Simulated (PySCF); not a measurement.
Gas-phase reaction: 2 PbCl2 + 2 O ⇌ Pb2O2 + 2 Cl2

Method: PySCF energies plus ideal-gas RRHO corrections (1 bar). † marks an energy on the PBE0/def2-TZVP geometry and frequencies. MP2 freezes the core. Open shells (unrestricted): O (multiplicity 3); the rest are closed-shell singlets. Spin-orbit splitting is ignored; it lowers the true energy and changes the entropy of O. Pb: scalar-relativistic def2 core potential, no spin-orbit coupling. Pb2O2: computed as isolated molecules; such fragments, hydroxides, amides, oligomers or adducts are transient or little studied in the gas. MP2 isn't extrapolated to the basis-set limit.

PBE0/def2-SVP† gives ΔH°(298 K) = -126 kJ.

**Question.** What do MP2/def2-TZVPP†, ωB97X-V/def2-TZVP†, BLYP/def2-TZVP† give?

**Answer.** MP2/def2-TZVPP†: -288 kJ; ωB97X-V/def2-TZVP†: -225 kJ; BLYP/def2-TZVP†: -283 kJ. For scale, ΔH°(298 K) is -126 kJ at this level, -231 kJ at ωB97M-V/def2-TZVP†, and runs from -507 to 328 kJ over the 17 levels computed.
